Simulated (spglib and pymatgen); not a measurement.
**Hf5CuSb3 in P6₃/mcm**

Space group P6₃/mcm (No. 193); a = b = 8.521 Å, c = 5.717 Å, α = β = 90.00°, γ = 120.00°

```tsv
atom	site	symmetry	x	y	z
Hf	4d	3.2	0.3333	0.6667	0.0000
Hf	6g	m2m	0.2622	0.2622	0.2500
Cu	2b	-3.m	0.0000	0.0000	0.0000
Sb	6g	m2m	0.6132	0.6132	0.2500
```

Q: Decompose the zone-centre vibrations into irreducible representations and say which are IR or Raman active.

A: Point group 6/mmm, 18 atoms in the primitive cell, 54 modes. Γ = 2A1g + 3A2g + B1g + 2B2g + 3E1g + 5E2g + 4A2u + 4B1u + 2B2u + 6E1u + 4E2u. Acoustic: A2u + E1u. IR active: 3A2u + 5E1u. Raman active: 2A1g + 3E1g + 5E2g. Silent: 3A2g + B1g + 2B2g + 4B1u + 2B2u + 4E2u. (Labels as in phonopy's character tables, standard setting.)

Coordinates from mp-1105851 of the Materials Project (computed, not measured). By spglib and pymatgen, symprec 0.01 Å.
